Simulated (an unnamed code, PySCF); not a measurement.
Gas-phase reaction (SMILES): F[Si](F)(F)Cl [chloro(trifluoro)silane] + [H][H] (H2) → F[SiH](F)F [trifluorosilane] + Cl (HCl); hydrogen cleaves one Si-Cl bond, a model of a ligand-exchange step.

Geometries: B3LYP-D3(BJ)/def2-TZVP minima from the unnamed code. Valence correlation only, unless marked. Spin-orbit coupling is left out. Non-relativistic. Basis-set limits of correlation are two-point, X^-3; Hartree-Fock from the larger set (for Q and 5 zeta extrapolated as (X+1)exp(-9√X)). Thermal terms are rigid-rotor harmonic-oscillator values from B3LYP-D3(BJ) frequencies (unnamed code or PySCF) at 298.15 K and 1 atm. 1 Eh = 627.5095 kcal/mol.

| species | E, CCSD(T)/CBS(cc-pV(Q+d)Z,cc-pV(5+d)Z) (unnamed code) (Eh) | E, wB97X-V/def2-TZVPD (unnamed code) (Eh) | H - E (Eh) |
|---|---|---|---|
| F[Si](F)(F)Cl | -1048.49998 | -1049.43339 | 0.01742 |
| [H][H] (H2) | -1.17453 | -1.17238 | 0.01336 |
| F[SiH](F)F | -589.26851 | -589.83042 | 0.02314 |
| Cl (HCl) | -460.37772 | -460.74931 | 0.01000 |

Problem. Work out ΔE and ΔH at 298.15 K at the first level, then ΔH at the second.

Solution. 
1. ΔE = [(-589.26851) + (-460.37772)] - [(-1048.49998) + (-1.17453)] = 0.02828 Eh = 17.7 kcal/mol at CCSD(T)/CBS(cc-pV(Q+d)Z,cc-pV(5+d)Z).
2. The terms H - E add up to 0.00236 Eh, so ΔH = (0.02828 + (0.00236))×627.5095 = 19.2 kcal/mol.
3. At wB97X-V/def2-TZVPD the same steps give ΔE = 16.3 and ΔH = 17.8 kcal/mol, a shift of -1.4 from the first level.
4. These values are not checked against measurement here, since the tables used lack a sound gas-phase enthalpy of formation for at least one species.
